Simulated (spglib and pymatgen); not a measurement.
**Ce2AlFe3: one structure**

```
CELL_PARAMETERS angstrom
      2.64458     1.52685     4.29739
     -2.64458     1.52685     4.29739
      0.00000    -3.05370     4.29739
ATOMIC_POSITIONS crystal
  Ce 0.61709 0.61709 0.61709
  Ce 0.38291 0.38291 0.38291
  Al 0.00000 0.00000 0.00000
  Fe 0.50000 0.00000 0.00000
  Fe 0.00000 0.50000 0.00000
  Fe 0.00000 0.00000 0.50000
```

Problem. Give it as an XYZ file.

Solution. 
```xyz
6
Lattice="2.6446 1.5268 4.2974 -2.6446 1.5268 4.2974 0.0000 -3.0537 4.2974" Properties=species:S:1:pos:R:3 pbc="T T T"
Ce     0.0000     0.0000     7.9556
Ce     0.0000     0.0000     4.9366
Al     2.6446     1.5268     4.2974
Fe    -1.3223     2.2903     6.4461
Fe    -1.3223     0.7634     2.1487
Fe     0.0000    -1.5268     2.1487
```

Coordinates from mp-1226839 of the Materials Project (computed, not measured). (spglib and pymatgen; tolerance 0.01 Å.)
